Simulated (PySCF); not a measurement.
Gas-phase reaction: Ge₂H₆ + 2 F → 2 GeH₃F

Energies from PySCF, thermal terms from the rigid-rotor harmonic-oscillator model, ideal gas at 1 bar. † marks an energy on the PBE0/def2-TZVP geometry and frequencies; other levels use their own. MP2 and CCSD(T) freeze the core. 6-31G* has spherical d functions here. Open shells (unrestricted): F (multiplicity 2, electronic degeneracy 6); the rest are closed-shell singlets. Spin-orbit splitting is ignored; it lowers the true energy and changes the entropy of F. B3LYP is the form with VWN-RPA correlation. Ge: all electrons, no relativistic terms. MP2 isn't extrapolated to the basis-set limit; its ΔH°(298 K) is -761.5 kJ in def2-SVP and -803.5 kJ in def2-TZVPP. CCSD(T) isn't extrapolated to the basis-set limit; its ΔH°(298 K) is -707.6 kJ in def2-SVP and -744.8 kJ in def2-TZVPP. The harmonic model lacks anharmonicity and excited electronic states, which grow with temperature; levels with a mode under 35 cm⁻¹ are left out. Internal rotation in Ge₂H₆ is treated as a harmonic vibration of one conformer, which makes the entropy rough.

ΔH° and ΔS° at 298 K: B3LYP/6-31G* -739 kJ, -118 J/K; CCSD(T)/def2-SVP† -708 kJ, -117 J/K; CCSD(T)/def2-TZVPP† -745 kJ, -117 J/K; MP2/def2-SVP† -761 kJ, -117 J/K; PBE/def2-TZVP† -783 kJ, -117 J/K; r2SCAN/def2-TZVP† -758 kJ, -117 J/K.

Question: With the heat capacities included, give log10 K (1 bar) at 600, 1200, 1600, 1800, 2000 K from B3LYP/6-31G*, CCSD(T)/def2-SVP†, CCSD(T)/def2-TZVPP†, MP2/def2-SVP†, PBE/def2-TZVP†, r2SCAN/def2-TZVP†.

Answer: 
| T (K) | B3LYP/6-31G* | CCSD(T)/def2-SVP† | CCSD(T)/def2-TZVPP† | MP2/def2-SVP† | PBE/def2-TZVP† | r2SCAN/def2-TZVP† |
|---|---|---|---|---|---|---|
| 600 | 58.0 | 55.3 | 58.5 | 60.0 | 61.9 | 59.7 |
| 1200 | 25.4 | 24.1 | 25.7 | 26.5 | 27.4 | 26.3 |
| 1600 | 17.2 | 16.3 | 17.5 | 18.0 | 18.7 | 17.9 |
| 1800 | 14.5 | 13.6 | 14.7 | 15.2 | 15.8 | 15.1 |
| 2000 | 12.3 | 11.5 | 12.5 | 12.9 | 13.5 | 12.8 |
